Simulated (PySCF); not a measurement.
Gas-phase reaction: 3 InH2Cl + In2O = 4 InH + H2O + InCl3

Method: PySCF energies (xtb for GFN2) plus ideal-gas RRHO corrections (1 bar). † marks an energy on the PBE0/def2-TZVP geometry and frequencies; other levels use their own. CCSD(T) freezes the core. All species are closed-shell singlets. In: scalar-relativistic def2 core potential, no spin-orbit coupling. InH2Cl, InH: computed as isolated molecules; such fragments, hydroxides, amides, oligomers or adducts are transient or little studied in the gas. CCSD(T) isn't extrapolated to the basis-set limit; its ΔH°(298 K) is 249.2 kJ in def2-SVP and 269.0 kJ in def2-TZVPP. The harmonic model lacks anharmonicity and excited electronic states, which grow with temperature; levels with a mode under 35 cm⁻¹ are left out. Soft modes under 120 cm⁻¹ make the harmonic entropy rough for In2O, InCl3. Warning, large T1 diagnostic: In2O (CCSD(T)/def2-TZVPP†).

ΔH° and ΔS° at 298 K: BLYP/def2-TZVP† 232 kJ, 227 J/K; CCSD(T)/def2-TZVPP† 269 kJ, 227 J/K; GFN2-xTB 154 kJ, 240 J/K.

Q: With the heat capacities included, give log10 K (1 bar) at 1000, 1200, 1600, 1800, 2000 K from BLYP/def2-TZVP†, CCSD(T)/def2-TZVPP†, GFN2-xTB.

A: 
```tsv
T (K)	BLYP/def2-TZVP†	CCSD(T)/def2-TZVPP†	GFN2-xTB
1000	-0.5	-2.4	4.2
1200	1.4	-0.2	5.5
1600	3.7	2.5	6.9
1800	4.5	3.4	7.4
2000	5.1	4.1	7.7
```
